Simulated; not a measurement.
Input and output of a self-consistent single point for a (110) slab of Ta (cut from a parent of space group no. 229; 6 atoms in the cell).

Level of theory: BLYP, PAW files made with PBE (plane waves).

```
Ta
1.0
    3.39161     0.00000     0.00000
    0.00000     4.79647     0.00000
    0.00000     0.00000    16.68080
Ta
6
Direct
  0.00000   0.75000   0.35969
  0.50000   0.25000   0.35969
  0.00000   0.25000   0.50000
  0.50000   0.75000   0.50000
  0.00000   0.75000   0.64031
  0.50000   0.25000   0.64031
```

Reference input (self-consistent single point, DFT, PBEsol, plane waves, PAW files made with PBE): basis.ecutwfc = 420 eV; kpoints.mp_grid.grid = 8 6 1; hamiltonian.xc = pbesol; hamiltonian.pseudopotentials = {kind: paw} (the program's default PAW files); scf.occupations.method = gaussian; scf.occupations.width = 0.1 eV; efield.axis = 3; efield.dipole_correction = true. This run's input differs from it in these lines:

Input for the program:
```diff
@@ -18,3 +18,3 @@
 hamiltonian:
-  xc: pbesol
+  xc: blyp
   pseudopotentials: { paw: { folder: ./paw }, kind: paw }
```

Output, abridged:

```
SCF iter   1: F=—  HF=-59742.592612 eV  |F-HF|=—  |Δ(HF+E_count)|=         —  Δρ=3.90e-2  dr2=3.59e1  ethr=3.10e-3  p=0.000 e·Å  D=1.38e-13 V/Å  ΔV_dip=-0.00 eV  dr2_dipole=3.00e-8  V_vac-E_F(+/−)=6.40/6.40 eV  ⟨swp⟩=8.3  Hψ=4241  notcnv=0
all-band conjugate gradients solve this SCF's bands
efield: sawtooth ramp at fractional position 0.9500 (placed from the atoms, in the widest stretch of the axis that holds none …
   [... lines left out ...]
WARN: efield: at this solve's end the planar-averaged density reaches 1.36e-4 e/Å³ inside the ramp window [0.8901, 0.1099] (bound 1e-5 e/Å³) …
SCF 1 converged in 10 iterations: F = -59738.943332 eV  dr2 = 1.13e-8
Free energy (F): -59738.943332 eV
Internal energy: -59738.889163 eV  (E = F + TS)
E sigma→0 (E₀):  -59738.916248 eV
Entropy (-TS):   -0.054169 eV (-9.028 meV/atom)
Fermi energy:    5.267936 eV
Dipole field:    D = -0.000021 V/Å  (p = -0.000031 e·Å, saw-weighted, corrected)
Work function:   Φ+ = withheld (plateau slope 1.3e-2 eV/Å)   Φ− = withheld (plateau slope 1.3e-2 eV/Å)
Levels:          The Fermi level and band energies are counted from a zero that moves with the ramp; work functions are not
Vacuum region:   at the solve's end the planar-averaged density reaches 1.36e-4 e/Å³ inside the ramp window [0.8901, 0.1099] (bound 1e-5 e/Å³)
--- Forces (eV/Å), atoms counted from 1 ---
  atom   1  Ta     0.00000000     0.00000000     0.47489661
  atom   2  Ta     0.00000000     0.00000000     0.47489661
  atom   3  Ta    -0.00000000     0.00000000    -0.00006784
  atom   4  Ta    -0.00000000     0.00000000    -0.00006784
  atom   5  Ta     0.00000000     0.00000000    -0.47481089
  atom   6  Ta     0.00000000    -0.00000000    -0.47481089
```

The run converged in 10 iterations. Against the reference run the largest force goes from 1.125 to 0.475 eV/Å.

The starting cell comes from a database of computed structures (which also holds hypothetical and non-ambient phases and stackings), without a prior relaxation at this level. The slab is cut from that crystal, and its faces are unrelaxed. Its lattice was rescaled in the plane by a random factor within 2.5 % of one. Spin polarisation is off.
